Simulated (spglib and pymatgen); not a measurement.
Simulated powder pattern, Cu Kα1, λ = 1.54056 Å (kinematic, ideal powder, no thermal factors, no anomalous dispersion; the 14 strongest lines at most, above 1 %, up to 2θ = 90°):

| 2θ (°) | I/Imax (%) |
|---|---|
| 22.51 | 18 |
| 23.92 | 14 |
| 24.14 | 12 |
| 31.43 | 33 |
| 32.64 | 41 |
| 33.24 | 100 |
| 34.24 | 11 |
| 45.95 | 36 |
| 49.44 | 18 |
| 51.64 | 10 |
| 57.12 | 15 |
| 58.64 | 16 |
| 60.51 | 10 |
| 69.79 | 12 |

### Question
To which candidate does the pattern belong?
A) CaFe3P3O13, P2₁/m (No. 11), a = 7.6764 Å, b = 6.4086 Å, c = 10.2925 Å, α = γ = 90.00°, β = 99.87°
B) Ca2GaFeO5, Pnma (No. 62), a = 5.4817 Å, b = 14.7363 Å, c = 5.6869 Å, α = β = γ = 90.00°
C) Ca2FeSbO6, P2₁/c (No. 14), a = 5.4865 Å, b = 5.6234 Å, c = 9.5495 Å, α = γ = 90.00°, β = 124.90°
D) CaFe(PO3)4, C2/c (No. 15), a = 12.3996 Å, b = 8.7956 Å, c = 10.2634 Å, α = γ = 90.00°, β = 118.56°

### Answer
B, Ca2GaFeO5, Pnma (No. 62), a = 5.4817 Å, b = 14.7363 Å, c = 5.6869 Å, α = β = γ = 90.00°

Other candidates: CaFe(PO3)4, DFT-relaxed, Materials Project mp-1045812; CaFe3P3O13, DFT-relaxed, Materials Project mp-560784; Ca2FeSbO6, DFT-relaxed, Materials Project mp-20431.

The structure is the DFT-relaxed one (GGA, GGA+U or r2SCAN) of Materials Project entry mp-648069. Analysis: spglib and pymatgen, 0.01 Å.
